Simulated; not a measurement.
Cu2Te in Fm-3m

Space group Fm-3m (No. 225); a = 6.117 Å, b = 6.117 Å, c = 6.117 Å, α = 90.00°, β = 90.00°, γ = 90.00°

```
atom  site  symmetry       x       y       z
----  ----  --------  ------  ------  ------
Te      4a      m-3m  0.0000  0.0000  0.0000
Cu      8c      -43m  0.2500  0.2500  0.2500
```

**Question.** Do the factor-group analysis of the Γ-point phonons.

**Answer.** Point group m-3m, 3 atoms in the primitive cell, 9 modes. Γ = T2g + 2T1u. Acoustic: T1u. IR active: T1u. Raman active: T2g. Silent: none. (Labels as in phonopy's character tables, standard setting.)

**Question.** Which tensor components does the point group allow?

**Answer.** 
| Item | Value |
|---|---|
| Point group | m-3m |
| Centre of inversion | yes |
| Chiral (Sohncke) group | no |
| Spontaneous polarisation | forbidden |
| Dielectric tensor | 1 independent; non-zero ε11, ε22, ε33 |
| Piezoelectric tensor | all zero |
| Elastic tensor | 3 independent; non-zero C11, C12, C13, C22, C23, C33, C44, C55, C66 |

(Cartesian frame: a along x, b in the xy plane; Voigt indices.)

The structure was relaxed: r2SCAN, not spin-polarised, no dispersion term. This is a model phase: the elements were set into a structure type, and it need not exist. Worked out with spglib and pymatgen to 0.01 Å.
